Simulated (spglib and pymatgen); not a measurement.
CaAl2(SiO4)2: a form to analyse

Space group P-3c1 (No. 165); a = 5.152 Å, b = 5.152 Å, c = 14.990 Å, α = 90.00°, β = 90.00°, γ = 120.00°

```csv
atom,site,symmetry,x,y,z
Ca,2b,-3..,0.0000,0.0000,0.0000
Al,4d,3..,0.6667,0.3333,0.1422
Si,4d,3..,0.3333,0.6667,0.1367
O,12g,1,0.0128,0.6228,0.0976
O,4d,3..,0.3333,0.6667,0.2432
```

Primitive lattice vectors (Å):
```
 5.1522   0.0000   0.0000
-2.5761   4.4619   0.0000
 0.0000   0.0000  14.9897
```

Task: Give the reciprocal lattice vectors (with 2π) and the volume of the Brillouin zone.

Result: rows in 1/Å:
```
1.2195  0.7041  0.0000
0.0000  1.4082  0.0000
0.0000  0.0000  0.4192
```

Zone volume 0.7198 Å⁻³.

Task: How many irreducible k-points remain of a Γ-centred 12×12×4 mesh, with time reversal?

Result: 69 of 576.

Task: Which high-symmetry points and path would a band plot use?

Result: This is not unique; one that fits is the path of Hinuma et al. (seekpath, lattice type hP2): Γ–M, M–K, K–Γ, Γ–A, A–L, L–H, H–A, L–M, H–K.

```
point      k1      k2      k3
-----  ------  ------  ------
Γ      0.0000  0.0000  0.0000
M      0.5000  0.0000  0.0000
K      0.3333  0.3333  0.0000
A      0.0000  0.0000  0.5000
L      0.5000  0.0000  0.5000
H      0.3333  0.3333  0.5000
```

The structure is the DFT-relaxed one (GGA, GGA+U or r2SCAN) of Materials Project entry mp-1227323. (spglib and pymatgen; tolerance 0.01 Å.)
